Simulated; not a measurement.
**What a tighter setting buys: kpoints.mp_grid.grid, KPbI3 (Pm-3m, 5 atoms in the cell)**

```yaml
crystal:
  lattice:
    - [6.11426, 0.00000, 0.00000]
    - [0.00000, 6.11426, 0.00000]
    - [0.00000, 0.00000, 6.11426]
  atoms:
    - { symbol: K, position: [0.00000, 0.00000, 0.00000] }
    - { symbol: Pb, position: [0.50000, 0.50000, 0.50000] }
    - { symbol: I, position: [0.00000, 0.50000, 0.50000] }
    - { symbol: I, position: [0.50000, 0.50000, 0.00000] }
    - { symbol: I, position: [0.50000, 0.00000, 0.50000] }
```

Method of the run: PBE (plane waves, PAW).

Base settings: kpoints.mp_grid.grid = 4 4 4; hamiltonian.xc = pbe; hamiltonian.pseudopotentials = {kind: paw} (the program's default PAW files); scf.occupations.method = methfessel_paxton; scf.occupations.width = 0.05 eV.

Misses are taken against the tightest run, 13 13 13, which need not be fully converged itself. The energy is the free energy per atom.

The count of work is k-points × plane waves × bands × iterations; it is no time, and leaves out set-up, grids and terms that scale otherwise. 

The starting cell was generated: these elements placed on a structure prototype, without a prior relaxation; it need not be a known phase or ordering of this composition. The program's pressure includes its estimate of the finite-basis (Pulay) stress.

```csv
kpoints.mp_grid.grid,energy less reference (meV/atom),pressure less reference (GPa),count of work / reference
1 1 1,-653.94,-1.93,0.012
2 2 2,188.09,1.61,0.048
3 3 3,-36.95,-0.38,0.041
4 4 4,12.74,0.19,0.10
5 5 5,-4.18,-0.07,0.10
6 6 6,1.68,0.04,0.24
7 7 7,-0.66,-0.02,0.24
9 9 9,-0.12,0.00,0.42
11 11 11,-0.02,0.00,0.67
13 13 13,0.00,0.00,1.0
```

Coarsest setting among those run that, with all tighter ones, holds the energy within 20 meV/atom of the reference: 4 4 4, off by 13 meV/atom; it needs 0.10 of the reference's count of work.

Coarsest setting among those run that, with all tighter ones, holds the energy within 1 meV/atom of the reference: 7 7 7, off by 0.66 meV/atom; it needs 0.24 of the reference's count of work.

Smallest miss in the energy for at most 0.2 times the reference's count of work: 5 5 5, with a miss of 4.2 meV/atom at a count of 0.10.

The step from 3 3 3 to 5 5 5: it takes the miss in the energy from 37 to 4.2 meV/atom, for 2.5 times the count of work.

Keys are those of the program.
